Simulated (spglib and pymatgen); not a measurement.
Simulated powder pattern, Co Kα, λ = 1.79026 Å (kinematic, ideal powder, no thermal factors, no anomalous dispersion; the 14 strongest lines at most, above 1 %, up to 2θ = 90°):

```json
[
 {"2θ (°)": "13.36", "I/Imax (%)": "100"},
 {"2θ (°)": "17.53", "I/Imax (%)": "23"},
 {"2θ (°)": "17.76", "I/Imax (%)": "11"},
 {"2θ (°)": "18.58", "I/Imax (%)": "16"},
 {"2θ (°)": "20.04", "I/Imax (%)": "5.3"},
 {"2θ (°)": "36.61", "I/Imax (%)": "5.1"},
 {"2θ (°)": "40.28", "I/Imax (%)": "3.8"},
 {"2θ (°)": "42.02", "I/Imax (%)": "4.3"},
 {"2θ (°)": "49.75", "I/Imax (%)": "4.2"},
 {"2θ (°)": "50.37", "I/Imax (%)": "8.2"},
 {"2θ (°)": "50.63", "I/Imax (%)": "3.4"},
 {"2θ (°)": "51.76", "I/Imax (%)": "4.5"},
 {"2θ (°)": "54.97", "I/Imax (%)": "3.8"},
 {"2θ (°)": "57.23", "I/Imax (%)": "3.7"}
]
```

### Question
To which candidate does the pattern belong?
A) Re3S4Br, P2₁/c (No. 14), a = 6.4172 Å, b = 11.5975 Å, c = 11.2430 Å, α = γ = 90.00°, β = 113.75°
B) Eu2Re6S11, R-3c, hexagonal axes (No. 167), a = b = 9.1094 Å, c = 31.7361 Å, α = β = 90.00°, γ = 120.00°
C) V4S9Br4, P4/nmm, origin choice 1 (No. 129), a = b = 10.9390 Å, c = 7.2613 Å, α = β = γ = 90.00°
D) Nd3S2Br5, Pnma (No. 62), a = 7.2565 Å, b = 22.7873 Å, c = 6.9273 Å, α = β = γ = 90.00°

### Answer
A, Re3S4Br, P2₁/c (No. 14), a = 6.4172 Å, b = 11.5975 Å, c = 11.2430 Å, α = γ = 90.00°, β = 113.75°

Other candidates: Eu2Re6S11, DFT-relaxed, Materials Project mp-572604; V4S9Br4, DFT-relaxed, Materials Project mp-559911; Nd3S2Br5, DFT-relaxed, Materials Project mp-28297.

Coordinates from mp-652046 of the Materials Project (computed, not measured). Analysis: spglib and pymatgen, 0.01 Å.
